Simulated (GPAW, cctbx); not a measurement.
# By hand: from a DFT structure factor to an extinction distance in Na4Br3Cl

Na4Br3Cl, Pm-3m (no. 221), a = 5.9550 Å, b = 5.9550 Å, c = 5.9550 Å, α = 90.00°, β = 90.00°, γ = 90.00°.

| atom | mult. | x | y | z |
| --- | --- | --- | --- | --- |
| Br1 | 3 | 0 | 0 | 1/2 |
| Cl1 | 1 | 1/2 | 1/2 | 1/2 |
| Na1 | 3 | 1/2 | 0 | 1/2 |
| Na2 | 1 | 0 | 0 | 0 |

The cell is our own: ordered rocksalt alloy in the eight-atom cube, 3 of 4 Cl sites given to Br.

A DFT run (GPAW, PBE, 600 eV, 4×4×4 k-points, Fermi–Dirac width 0.02 eV) gives the static X-ray structure factor of 111 as 69.164 e for the conventional cell; superposed free atoms give 68.401 e. **Problem.** Find the Fourier component V of the crystal potential and the two-beam extinction distance at 120 kV in both cases.

## 1. Geometry

The cell volume is Ω = 211.18 Å³ and d(111) = 3.4381 Å, so g = 1/d = 0.2909 Å⁻¹.

## 2. The nuclei

Electrons feel nuclei as well as electrons, so the nuclear charges are summed with the same phases.

Phase sums Σ exp(2πi h·x), turned so that the total is real and positive: Br +3.000, Cl +1.000, Na -4.000. Then F_Z = 35 × (+3.000) + 17 × (+1.000) + 11 × (-4.000) = 78.00 e. The electron term has the same sign for this reflection.

## 3. Mott–Bethe

Poisson's equation, term by term, gives V = (e/4πε₀)(F_Z − F)/(πΩg²), with e/4πε₀ = 14.3996 V Å.

The prefactor is 14.3996 × 3.4381²/(π × 211.18) = 0.25656 V per electron. Free atoms: (78.00 − 68.401) × 0.25656 = 2.463 V. Crystal: (78.00 − 69.164) × 0.25656 = 2.267 V. F changes by +1.12 % and V by -7.9 %: the same 0.76 e is measured against F_Z − F = 9.6 e in place of F = 68.4 e.

## 4. Extinction distance

In the two-beam case ξ = 1/(λU) with U = 2γm₀eV/h², that is ξ = 150.41 V Å²/(γλV).

At 120 kV, λ = 0.03349 Å and γ = 1.2348. Free atoms: ξ = 1477 Å. Crystal: ξ = 1604 Å. The thickness fringes go as sin²(πt/ξ), so the two patterns slip by a quarter of a period when t|1/ξ₁ − 1/ξ₀| = 1/4, at t ≈ 464 nm. Thermal motion, absorption and many-beam coupling, left out here, change a real pattern.

## 5. Answer

V(111) is 2.27 V against 2.46 V, and ξ is 1604 against 1477 Å. Limits: static atoms, two beams.

Wall times of the underlying runs (Na4Br3Cl), on shared hosts:

| program | run | level | atoms | k-mesh | cutoff | hardware | wall time |
| --- | --- | --- | --- | --- | --- | --- | --- |
| GPAW | relaxation | PBE | 8 | 4×4×4 | 650 eV | 4 MPI ranks of AMD EPYC 7B13 (Zen 3) | 17 s |
| GPAW | SCF and density | PBE | 8 | 4×4×4 | 600 eV | 4 MPI ranks of AMD EPYC 7B13 (Zen 3) | 18 s |
| cctbx | structure factors | – | – | – | – | 1 thread of AMD EPYC 7B13 (Zen 3) | 0.39 s |

Each time is that of one step. Some steps read the files of earlier runs, which need not all be listed here.
